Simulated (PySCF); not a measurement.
CH8OSi2. Atoms are numbered in the order given.

```xyz
12

O      2.4973     0.5274     0.2015
Si     0.8490     0.6474     0.4452
C     -0.1273    -0.5953    -0.5674
Si    -1.9819    -0.6412    -0.2379
H      2.8299     0.8087    -0.6581
H      0.3563     2.0223     0.1075
H      0.6495     0.3815     1.8955
H      0.0233    -0.3898    -1.6437
H      0.2857    -1.6031    -0.3766
H     -2.2502    -0.9870     1.1911
H     -2.6511    -1.6592    -1.1041
H     -2.5970     0.6919    -0.5208
```

The structure is a stationary point at r2SCAN-D4/def2-SVP. Other conformers were not sampled.

All values below come from ωB97X/def2-TZVP run with PySCF.

ESP charges are fitted to the potential on shells at 1.4 to 2.0 van der Waals radii. Atomic charges (e):

| atom | IAO | ESP fit |
|---|---|---|
| O1 | -0.80 | -0.68 |
| Si2 | 1.06 | ___ |
| C3 | -0.88 | ___ |
| Si4 | 0.67 | ___ |
| H5 | 0.36 | 0.43 |
| H6 | -0.18 | -0.14 |
| H7 | -0.15 | -0.08 |
| H8 | 0.16 | 0.15 |
| H9 | 0.16 | 0.17 |
| H10 | -0.14 | ___ |
| H11 | -0.13 | ___ |
| H12 | -0.14 | ___ |

Question: Complete the blanks. (An estimate is asked for; the answer gives what the named calculation found.)

Answer: 
- Si2, ESP fit: 0.62
- C3, ESP fit: -0.52
- Si4, ESP fit: 0.31
- H10, ESP fit: -0.08
- H11, ESP fit: -0.08
- H12, ESP fit: -0.08

Computed Mayer and Wiberg (Löwdin basis) orders of the bonds:
| bond | Mayer | Wiberg |
|---|---|---|
| O1–Si2 | 1.13 | 1.65 |
| Si2–C3 | 0.95 | 1.18 |
| C3–Si4 | 0.95 | 1.21 |
| O1–H5 | 0.88 | 1.03 |
| Si2–H6 | 0.96 | 0.93 |
| Si2–H7 | 0.97 | 0.93 |
| C3–H8 | 0.93 | 0.84 |
| C3–H9 | 0.93 | 0.84 |
| Si4–H10 | 0.97 | 0.96 |
| Si4–H11 | 0.97 | 0.95 |
| Si4–H12 | 0.96 | 0.96 |
